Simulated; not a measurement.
Bond stretch in Al2, triplet.

Levels: NEVPT2 = unnamed code with SC NEVPT2 on CASSCF(6,8)/cc-pVTZ, frozen core; ROCCSDT = CCSDT on ROHF/cc-pVTZ, frozen core; UKS-PBE0 = unrestricted PBE0/cc-pVTZ.

Total energies in hartree (comparable only within one method and basis):

```
R / Å      NEVPT2     ROCCSDT    UKS-PBE0
-----  ----------  ----------  ----------
2.59   -483.89288  -483.91262  -484.55922
2.63   -483.89387  -483.91347  -484.55997
2.73   -483.89502  -483.91426  -484.56079
2.81   -483.89485  -483.91383  -484.56042
2.92   -483.89345  -483.91211  -484.55883
3.04   -483.89088  -483.90924  -484.55612
3.16   -483.88763  -483.90573  -484.55274
3.39   -483.88055  -483.89828  -484.54537
3.67   -483.87199  -483.88927  -484.53605
4.16   -483.86012  -483.87685  -484.52120
4.51   -483.85459  -483.87118  -484.51374
4.88            —  -483.86767  -484.50965
5.43            —  -483.86528  -484.50672
6.01            —  -483.86429  -484.50540
6.83            —  -483.86374  -484.50470
7.43            —  -483.86357  -484.50449
8.29            —  -483.86345  -484.50435
```

Dashes: no converged value, or the column stops at the first point that the program doubted or that broke a chosen test of continuity, which isn't proof of a fault.

The scan ran from 2.17 to 8.29 Å; beyond the distances shown full CI changes its symmetry label. The T1 diagnostic of CCSD on the restricted reference of ROCCSDT exceeds 0.045 at 3.67 Å.
